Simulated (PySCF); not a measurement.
The scaffold ethyl-X carries different groups X. Isolated molecules, 0 K electronic values unless said otherwise. One relaxed conformer stands for each flexible species; it need not be the lowest. Strings in code marks are SMILES.

Level of theory: B3LYP-D3(BJ)/def2-TZVP (PySCF). All candidates: neutral, multiplicity 1. B3LYP has the VWN-RPA correlation part, as in Gaussian. Excitations are Tamm–Dancoff values on a coarser integration grid. The basis has no diffuse functions, so Rydberg states are missing or too high.

```yaml
HOMO–LUMO gap: 8.53 eV
HOMO: -8.05 eV
T1 excitation (TDA): 6.45 eV
```

**Question.** Say which member has these values.
A) `CCCl`
B) `C#CCC`
C) `CCC(F)F` (C–C–C–F torsion 179°)
D) `BCC`

**Answer.** A, `CCCl`. The others give `C#CCC`: 8.09 eV, -7.44 eV, 5.50 eV; `BCC`: 7.11 eV, -8.62 eV, 5.13 eV; `CCC(F)F` (C–C–C–F torsion 179°): 10.10 eV, -9.23 eV, 8.87 eV
